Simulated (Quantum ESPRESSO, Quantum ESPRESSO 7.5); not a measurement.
# AlN/SiC(110) interfaces, stepped through the in-plane cubic lattice constant

What law, if any, do the results for AlN/SiC(110) interfaces follow against the in-plane cubic lattice constant?

Main program and level: Quantum ESPRESSO 7.5; plane-wave DFT, PBE, GBRV ultrasoft pseudopotentials.

The structure was built from a prototype and need not be the compound's stable phase.

## Step 1: The starting structure

It takes space group Imm2 (No. 44, orthorhombic). Conventional cell: a = 3.069 Å, b = 3.143 Å, c = 4.340 Å, α = 90.00°, β = 90.00°, γ = 90.00°. Al has 4 N at 1.88 to 1.91 Å nearest. Nearest to N lie 4 Al at 1.88 to 1.91 Å. Farther neighbours and most contacts between anions are not listed.

Set-up: Each bulk cell keeps the common in-plane lattice and relaxes along the normal and in its atoms; the superlattice is stacked from these relaxed cells and held, so that both halves are the crystals whose edges are computed. Edges are hung on the mean electrostatic potential over one period in the middle of each half. Fermi-Dirac smearing of 0.002 Ry; edges are taken by band count, which loses its meaning where this level closes a crystal's gap.

Members 4.411, 4.447, 4.483 and 4.519 took the same steps and show in the table alone.

## Step 2: Relaxing cell and ions, 4.34 Å

What the set-up leaves free in this member is relaxed.

The input, m0.first.relax.in:

```
&control
  prefix = 'm0.first.relax'
  outdir = './out'
  pseudo_dir = './pseudo'
  nstep = 70
  forc_conv_thr = 0.0004
  calculation = 'vc-relax'
/
&system
  ibrav = 0
  nat = 4
  ntyp = 2
  ecutwfc = 48
  ecutrho = 240
  occupations = 'smearing'
  smearing = 'fd'
  degauss = 0.002
/
&electrons
  conv_thr = 1e-09
  mixing_beta = 0.4
  electron_maxstep = 120
/
&ions
/
&cell
  cell_dofree = 'z'
  press_conv_thr = 0.4
/
ATOMIC_SPECIES
  Al  26.9815  al_pbe_v1.uspp.F.UPF
  N   14.0070  n_pbe_v1.2.uspp.F.UPF
CELL_PARAMETERS angstrom
  4.34000000000000 0.00000000000000 0.00000000000000
  0.00000000000000 3.06884343034962 0.00000000000000
  0.00000000000000 0.00000000000000 3.14280255702104
ATOMIC_POSITIONS crystal
  Al  0.000000000000 0.000000000000 0.000000000000
  N   0.250000000000 0.500000000000 0.000000000000
  Al  0.500000000000 0.500000000000 0.500000000000
  N   0.750000000000 0.000000000000 0.500000000000
K_POINTS automatic
  3 4 4 0 0 0
```

Run with:

```bash
> OMP_NUM_THREADS=1 mpirun -n 4 pw.x -nk 2 -in m0.first.relax.in > m0.first.relax.out
```

What it wrote:

```text
Program PWSCF v.7.5 starts
[citation notice left out]

     Parallel version (MPI & OpenMP), running on       4 processor cores
     Number of MPI processes:                 4
     Threads/MPI process:                     1

     MPI processes distributed on     1 nodes
[...]
Current dimensions of program PWSCF are:
     Max number of different atomic species (ntypx) = 10
     Max number of k-points (npk) =  40000
     Max angular momentum in pseudopotentials (lmaxx) =  4
     Found identity + ( -0.5000 -0.5000 -0.5000) symmetry
     This is a supercell, fractional translations are disabled
     Message from routine setup:
     using ibrav=0 with symmetry is DISCOURAGED, use correct ibrav instead

     K-points division:     npool     =       2
     R & G space division:  proc/nbgrp/npool/nimage =       2
     Subspace diagonalization in iterative solution of the eigenvalue problem:
     a serial algorithm will be used

     Parallelization info
     --------------------
     sticks:   dense  smooth     PW     G-vecs:    dense   smooth      PW
     Min         454     364    113                 8868     6347    1104
     Max         455     365    114                 8869     6348    1105
     Sum         909     729    227                17737    12695    2209

     Using Slab Decomposition

     bravais-lattice index     =            0
     lattice parameter (alat)  =       8.2014  a.u.
     unit-cell volume          =     282.4738 (a.u.)^3
     number of atoms/cell      =            4
     number of atomic types    =            2
     number of electrons       =        16.00
     number of Kohn-Sham states=           12
     kinetic-energy cutoff     =      48.0000  Ry
     charge density cutoff     =     240.0000  Ry
     scf convergence threshold =      1.0E-09
     mixing beta               =       0.4000
     number of iterations used =            8  plain     mixing
     energy convergence thresh.=      1.0E-04
     force convergence thresh. =      4.0E-04
     press convergence thresh. =      4.0E-01
     Exchange-correlation= SLA  PW   PBE  PBE
                           (   1   4   3   4   0   0   0)
     nstep                     =           70

     celldm(1)=   8.201411  celldm(2)=   0.000000  celldm(3)=   0.000000
     celldm(4)=   0.000000  celldm(5)=   0.000000  celldm(6)=   0.000000

     crystal axes: (cart. coord. in units of alat)
               a(1) = (   1.000000   0.000000   0.000000 )
               a(2) = (   0.000000   0.707107   0.000000 )
               a(3) = (   0.000000   0.000000   0.724148 )

     reciprocal axes: (cart. coord. in units 2 pi/alat)
               b(1) = (  1.000000  0.000000  0.000000 )
               b(2) = (  0.000000  1.414214  0.000000 )
               b(3) = (  0.000000  0.000000  1.380933 )

     PseudoPot. # 1 for Al read from file:
     ./pseudo/al_pbe_v1.uspp.F.UPF
     Pseudo is Ultrasoft + core correction, Zval =  3.0
     Generated by new atomic code, or converted to UPF format
     Using radial grid of  893 points,  3 beta functions with:
                l(1) =   0
                l(2) =   1
                l(3) =   2
     Q(r) pseudized with  8 coefficients,  rinner =    0.900   0.900   0.900
                                                       0.900   0.900

     PseudoPot. # 2 for N  read from file:
     ./pseudo/n_pbe_v1.2.uspp.F.UPF
     Pseudo is Ultrasoft + core correction, Zval =  5.0
     Generated by new atomic code, or converted to UPF format
     Using radial grid of  729 points,  4 beta functions with:
                l(1) =   0
                l(2) =   0
                l(3) =   1
                l(4) =   1
     Q(r) pseudized with  8 coefficients,  rinner =    0.900   0.900   0.900

     atomic species   valence    mass     pseudopotential
     Al                3.00    26.98150     Al( 1.00)
     N                 5.00    14.00700     N ( 1.00)

      4 Sym. Ops. (no inversion) found

   Cartesian axes

     site n.     atom                  positions (alat units)
         1        Al     tau(   1) = (   0.0000000   0.0000000   0.0000000  )
         2        N      tau(   2) = (   0.2500000   0.3535534   0.0000000  )
         3        Al     tau(   3) = (   0.5000000   0.3535534   0.3620740  )
         4        N      tau(   4) = (   0.7500000   0.0000000   0.3620740  )

     number of k points=    18  Fermi-Dirac smearing, width (Ry)=  0.0020
                       cart. coord. in units 2pi/alat
        k(    1) = (   0.0000000   0.0000000   0.0000000), wk =   0.0416667
        k(    2) = (   0.0000000   0.0000000   0.3452333), wk =   0.0833333
        k(    3) = (   0.0000000   0.0000000  -0.6904665), wk =   0.0416667
        k(    4) = (   0.0000000   0.3535534   0.0000000), wk =   0.0833333
        k(    5) = (   0.0000000   0.3535534   0.3452333), wk =   0.1666667
        k(    6) = (   0.0000000   0.3535534  -0.6904665), wk =   0.0833333
        k(    7) = (   0.0000000  -0.7071068   0.0000000), wk =   0.0416667
        k(    8) = (   0.0000000  -0.7071068   0.3452333), wk =   0.0833333
        k(    9) = (   0.0000000  -0.7071068  -0.6904665), wk =   0.0416667
        k(   10) = (   0.3333333   0.0000000   0.0000000), wk =   0.0833333
[...]
k(   18) = (   0.3333333  -0.7071068  -0.6904665), wk =   0.0833333

     Dense  grid:    17737 G-vectors     FFT dimensions: (  45,  30,  30)

     Smooth grid:    12695 G-vectors     FFT dimensions: (  40,  25,  27)

     Estimated max dynamical RAM per process >      14.67 MB

     Estimated total dynamical RAM >      54.35 MB

     Initial potential from superposition of free atoms

     starting charge      15.9951, renormalised to      16.0000
     Starting wfcs are   16 randomized atomic wfcs

     total cpu time spent up to now is        1.0 secs

     per-process dynamical memory:    15.2 Mb

     Self-consistent Calculation

     iteration #  1     ecut=    48.00 Ry     beta= 0.40
     Davidson diagonalization with overlap
     ethr =  1.00E-02,  avg # of iterations =  3.8

     total cpu time spent up to now is        1.2 secs

     total energy              =     -53.82930381 Ry
     estimated scf accuracy    <       1.21638364 Ry

     iteration #  2     ecut=    48.00 Ry     beta= 0.40
[...]
total energy              =     -54.09013527 Ry
     estimated scf accuracy    <       0.03309685 Ry

     iteration #  3     ecut=    48.00 Ry     beta= 0.40
[...]
total energy              =     -54.09086412 Ry
[...]
ATOMIC_POSITIONS (crystal)
Al              -0.0015483080        0.0000000000        0.0000000000
N                0.2515478596        0.5000000000        0.0000000000
Al               0.4984525381        0.5000000000        0.5000000000
N                0.7515479103        0.0000000000        0.5000000000

[...]
NEW-OLD atomic charge density approx. for the potential
     New effective cutoffs (rho, wfc):  240.33   48.13

     total cpu time spent up to now is        5.6 secs

     per-process dynamical memory:    19.0 Mb

     Self-consistent Calculation

     iteration #  1     ecut=    48.00 Ry     beta= 0.40
     Davidson diagonalization with overlap
     ethr =  1.00E-06,  avg # of iterations =  3.0

     Threshold (ethr) on eigenvalues was too large:
     Diagonalizing with lowered threshold

     Davidson diagonalization with overlap
     ethr =  4.64E-08,  avg # of iterations =  2.2

     total cpu time spent up to now is        6.0 secs

     total energy              =     -54.09177513 Ry
     estimated scf accuracy    <       0.00000855 Ry

[...]
iteration #  7     ecut=    48.00 Ry     beta= 0.40
[...]
End of self-consistent calculation

[...]
the Fermi energy is     8.9597 ev

!    total energy              =     -54.09177515 Ry
     estimated scf accuracy    <          7.5E-12 Ry
     smearing contrib. (-TS)   =       0.00000000 Ry
     internal energy E=F+TS    =     -54.09177515 Ry

     The total energy is F=E-TS. E is the sum of the following terms:
     one-electron contribution =      -2.06248544 Ry
     hartree contribution      =      11.33471352 Ry
     xc contribution           =     -19.80567745 Ry
     ewald contribution        =     -43.55832579 Ry

     convergence has been achieved in   7 iterations

     Forces acting on atoms (cartesian axes, Ry/au):

     atom    1 type  1   force =    -0.00039595    0.00000000    0.00000000
     atom    2 type  2   force =     0.00039484    0.00000000    0.00000000
     atom    3 type  1   force =    -0.00039395    0.00000000    0.00000000
     atom    4 type  2   force =     0.00039506    0.00000000    0.00000000

     Total force =     0.000790     Total SCF correction =     0.000007

     Computing stress (Cartesian axis) and pressure

          total   stress  (Ry/bohr**3)                   (kbar)     P=       46.60
   0.00034916   0.00000000   0.00000000           51.36        0.00        0.00
   0.00000000   0.00057749   0.00000000            0.00       84.95        0.00
   0.00000000   0.00000000   0.00002370            0.00        0.00        3.49

     Energy error            =      2.9E-05 Ry
     Gradient error          =      4.0E-04 Ry/Bohr
     Cell gradient error     =      3.5E+00 kbar

     number of scf cycles    =   3
     number of bfgs steps    =   2

     enthalpy           old  =     -54.0917457626 Ry
     enthalpy           new  =     -54.0917751535 Ry

     CASE: enthalpy          _new < enthalpy          _old

     new trust radius        =       0.0023605680 bohr
     new conv_thr            =            1.0E-11 Ry

     new unit-cell volume =    282.22718 a.u.^3 (    41.82175 Ang^3 )
     density =      3.25491 g/cm^3

CELL_PARAMETERS (angstrom)
   4.340000000   0.000000000   0.000000000
   0.000000000   3.068843430   0.000000000
   0.000000000   0.000000000   3.140058772

ATOMIC_POSITIONS (crystal)
Al              -0.0016894540        0.0000000000        0.0000000000
N                0.2516888011        0.5000000000        0.0000000000
Al               0.4983117647        0.5000000000        0.5000000000
N                0.7516888881        0.0000000000        0.5000000000

[...]
NEW-OLD atomic charge density approx. for the potential
     New effective cutoffs (rho, wfc):  240.14   48.07

     total cpu time spent up to now is        7.5 secs

     per-process dynamical memory:    18.9 Mb

[...]
!    total energy              =     -54.09177908 Ry
[...]
Total force =     0.000114     Total SCF correction =     0.000001
[...]
number of bfgs steps    =   3
[...]
new trust radius        =       0.0008863992 bohr
[...]
!    total energy              =     -54.09177939 Ry
[...]
Total force =     0.000051     Total SCF correction =     0.000000
[...]
Self-consistent Calculation

     iteration #  1     ecut=    48.00 Ry     beta= 0.40
     Davidson diagonalization with overlap
     c_bands:  1 eigenvalues not converged
     c_bands:  1 eigenvalues not converged
     c_bands:  1 eigenvalues not converged
     ethr =  1.00E-06,  avg # of iterations = 14.6

     total cpu time spent up to now is       11.5 secs

     total energy              =     -53.83802632 Ry
     estimated scf accuracy    <       1.20373108 Ry

[...]
iteration # 12     ecut=    48.00 Ry     beta= 0.40
[...]
End of self-consistent calculation

          k = 0.0000 0.0000 0.0000 (  1591 PWs)   bands (ev):

    -8.0832  -5.3450   2.0761   4.8874   5.2219   6.8244   6.9637   7.0190
    10.1861  11.0531  15.3470  20.8718

          k = 0.0000 0.0000 0.3454 (  1585 PWs)   bands (ev):

    -7.5139  -5.4012   2.6779   3.1776   4.6513   5.6115   6.2379   6.9464
    12.0840  13.0392  16.8045  18.1946

          k = 0.0000 0.0000-0.6909 (  1598 PWs)   bands (ev):

    -6.2050  -6.2050   2.5435   2.5435   4.4375   4.4375   6.4404   6.4404
    14.7004  14.7004  16.1831  16.1831

          k = 0.0000 0.3536 0.0000 (  1587 PWs)   bands (ev):

    -7.4810  -5.3503   2.7249   3.3205   4.7593   5.3221   6.2903   6.7729
    11.9212  12.9382  16.9040  18.3625

          k = 0.0000 0.3536 0.3454 (  1587 PWs)   bands (ev):

    -6.9585  -5.3109   3.1013   3.4867   4.0288   4.1965   5.9466   5.9635
    12.8266  12.9178  17.0830  18.2246

          k = 0.0000 0.3536-0.6909 (  1558 PWs)   bands (ev):

    -5.8354  -5.8354   2.5458   2.5459   4.7706   4.7706   5.2460   5.2461
    12.2557  12.2557  16.8946  16.8946

[...]
the Fermi energy is     8.2380 ev

!    total energy              =     -54.09177819 Ry
     estimated scf accuracy    <          8.2E-12 Ry
     smearing contrib. (-TS)   =       0.00000000 Ry
     internal energy E=F+TS    =     -54.09177819 Ry

     The total energy is F=E-TS. E is the sum of the following terms:
     one-electron contribution =      -2.08245540 Ry
     hartree contribution      =      11.33830786 Ry
     xc contribution           =     -19.80299477 Ry
     ewald contribution        =     -43.54463588 Ry

     convergence has been achieved in  12 iterations

     Forces acting on atoms (cartesian axes, Ry/au):

     atom    1 type  1   force =     0.00002521    0.00000000    0.00000000
     atom    2 type  2   force =    -0.00002520    0.00000000    0.00000000
     atom    3 type  1   force =     0.00002519    0.00000000    0.00000000
     atom    4 type  2   force =    -0.00002520    0.00000000    0.00000000

     Total force =     0.000050     Total SCF correction =     0.000000

     Computing stress (Cartesian axis) and pressure

          total   stress  (Ry/bohr**3)                   (kbar)     P=       44.53
   0.00033734   0.00000000   0.00000000           49.62        0.00        0.00
   0.00000000   0.00057010   0.00000000            0.00       83.86        0.00
   0.00000000   0.00000000   0.00000068            0.00        0.00        0.10

[...]
=------------------------------------------------------------------------------=
   JOB DONE.
=------------------------------------------------------------------------------=
```

Wall time 15 s (4 MPI ranks of Intel Xeon at 2.70GHz, shared host); peak memory 0.25 GiB; 59 s of CPU time.

The steps of the relaxation:

```csv
step,energy less that of the first step (eV),largest force (eV/Å),volume (Å³)
1,0.0000,0.2175,41.86
2,-0.0028,0.0713,41.77
3,-0.0032,0.0102,41.79
4,-0.0033,0.0015,41.82
5,-0.0033,0.0007,41.83
6,-0.0033,0.0006,41.83
```

```csv
cell as run,before,after,change
a (Å),4.340,4.340,+0.0 %
b (Å),3.069,3.069,-0.0 %
c (Å),3.143,3.141,-0.1 %
volume (Å³/atom),10.46,10.46,-0.1 %
```

The relaxed structure:

```cif
data_structure
_symmetry_space_group_name_H-M 'P 1'
_symmetry_Int_Tables_number 1
_cell_length_a 4.3400
_cell_length_b 3.0688
_cell_length_c 3.1409
_cell_angle_alpha 90.000
_cell_angle_beta 90.000
_cell_angle_gamma 90.000
_cell_volume 41.83
loop_
_atom_site_label
_atom_site_type_symbol
_atom_site_fract_x
_atom_site_fract_y
_atom_site_fract_z
_atom_site_occupancy
Al1 Al 0.99830 0.00000 0.00000 1
N2 N 0.25170 0.50000 0.00000 1
Al3 Al 0.49830 0.50000 0.50000 1
N4 N 0.75170 0.00000 0.50000 1
```

 The last row is no step: it is a fresh SCF in the final cell with a new plane-wave basis, +0 meV from the row before.

Numbers from this step:

```
free energy  : -735.9561 eV
Fermi energy : 8.238 eV
```

[end of part 1 of 10]

[Logs are printed without paths, hosts, clocks, repeated set-up lines and the standing remarks that a program may print on its own settings, such as how far it seeks lower states.]

[Hosts, paths, dates, database ids (printed as entryN), source tags and the programs' standing remarks are cut or masked in the printed files.]

[Maps of the electrostatic potential energy from the unnamed code leave out the sawtooth potential of an applied field or a dipole correction, so their vacuum need not be flat; planar profiles and work functions include it.]
